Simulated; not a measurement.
Spin states of F2Mo (SMILES [F][Mo][F]), each relaxed with B3LYP-D3(BJ)/def2-TZVP.
State 1 (charge 0, multiplicity 5):
```xyz
3

Mo     0.370     0.238     0.155
F     -0.414     1.195    -1.263
F      0.011    -1.385     1.038
```
State 2 (charge 0, multiplicity 3):
```xyz
3

Mo     0.16757     0.11990     0.06009
F     -0.32359     1.31357    -1.26968
F      0.12286    -1.38600     1.13927
```

Singlets are restricted, other states unrestricted; no spin–orbit coupling, no relativity up to Kr; see below for the cores. The largest T1 diagnostic is 0.026.

Codes used: unnamed code (Gaussian basis) for Hartree–Fock, density functionals and correlated methods. Each number belongs to the level named beside it. In def2 rows elements past Kr take small-core potentials, without spin–orbit coupling.

Q: One of these levels gives 65.9 kJ/mol for the energy of the multiplicity-3 state less that of the multiplicity-5 state. Which?
A. SVWN5/def2-TZVPP
B. BLYP/def2-TZVPP
C. wB97X-V/def2-TZVPP
D. wB97M-V/def2-TZVPP

A: D, wB97M-V/def2-TZVPP. The others give 60.4 (SVWN5/def2-TZVPP), 44.6 (BLYP/def2-TZVPP), 52.1 (wB97X-V/def2-TZVPP)

Doubts at one or more of the structures used: a spin-contaminated determinant (SVWN5/def2-TZVPP, BLYP/def2-TZVPP, wB97X-V/def2-TZVPP, wB97M-V/def2-TZVPP).

The program is a code for electronic structure.
